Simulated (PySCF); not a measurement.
Gas-phase reaction: 4 HSiNH2 → 3 N + SiN + 3 SiH4

Method: PySCF energies plus ideal-gas RRHO corrections (1 bar). † marks an energy on the PBE0/def2-TZVP geometry and frequencies; other levels use their own. 6-31G* has spherical d functions here. Open shells (unrestricted): N (multiplicity 4), SiN (multiplicity 2); the rest are closed-shell singlets. B3LYP is the form with VWN-RPA correlation. HSiNH2: computed as isolated molecules; such fragments, hydroxides, amides, oligomers or adducts are transient or little studied in the gas. The harmonic model lacks anharmonicity and excited electronic states, which grow with temperature; levels with a mode under 35 cm⁻¹ are left out. Internal rotation in HSiNH2 is treated as a harmonic vibration of one conformer, which makes the entropy rough.

ΔH° and ΔS° at 298 K: B3LYP/6-31G* 1468 kJ, 309 J/K; M06-2X/def2-TZVP† 1583 kJ, 309 J/K; PBE/def2-TZVP† 1661 kJ, 309 J/K; PBE0/def2-QZVP† 1584 kJ, 309 J/K.

Q: With the heat capacities included, give log10 K (1 bar) at 500, 800, 1200, 1400, 1600 K from B3LYP/6-31G*, M06-2X/def2-TZVP†, PBE/def2-TZVP†, PBE0/def2-QZVP†.

A: 
```json
[
 {"T (K)": "500", "B3LYP/6-31G*": "-137.1", "M06-2X/def2-TZVP†": "-149.1", "PBE/def2-TZVP†": "-157.2", "PBE0/def2-QZVP†": "-149.2"},
 {"T (K)": "800", "B3LYP/6-31G*": "-79.4", "M06-2X/def2-TZVP†": "-86.9", "PBE/def2-TZVP†": "-91.9", "PBE0/def2-QZVP†": "-86.9"},
 {"T (K)": "1200", "B3LYP/6-31G*": "-47.2", "M06-2X/def2-TZVP†": "-52.1", "PBE/def2-TZVP†": "-55.5", "PBE0/def2-QZVP†": "-52.2"},
 {"T (K)": "1400", "B3LYP/6-31G*": "-37.9", "M06-2X/def2-TZVP†": "-42.2", "PBE/def2-TZVP†": "-45.1", "PBE0/def2-QZVP†": "-42.2"},
 {"T (K)": "1600", "B3LYP/6-31G*": "-31.0", "M06-2X/def2-TZVP†": "-34.7", "PBE/def2-TZVP†": "-37.3", "PBE0/def2-QZVP†": "-34.7"}
]
```
